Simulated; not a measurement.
H3AlFSi, SMILES `[F][Al-][SiH3]` (lower singlet) (charge -1, multiplicity 1). This singlet lies 1.05 eV below the relaxed triplet at the level frozen-core CCSD(T)/aug-cc-pVTZ // PBE0-D3(BJ)/def2-TZVPD.

Z-matrix (Å, degrees):
```
Si
H 1 1.5182
H 1 1.5188 2 100.06
H 1 1.5200 2 101.00 3 -103.33
Al 1 2.6902 2 112.91 3 118.88
F 5 1.7195 1 98.84 2 136.85
```
Charge -1, spin multiplicity 1.

The restricted HF start is unstable towards unrestricted orbitals.

Problem. Give the natural occupations of the active orbitals, the CASSCF energy and the corrected energy for frozen-core fic-MRCISD+Q@CASSCF(6e,6o)/aug-cc-pVTZ // PBE0-D3(BJ)/def2-TZVPD.

Solution. 
```
Property                                              Value
-----------------------  ----------------------------------
natural occupations      1.98, 1.98, 1.89, 0.11, 0.02, 0.02
CASSCF energy                                  -632.2076 Ha
corrected energy                               -632.6770 Ha
weight of the reference                               0.891
```
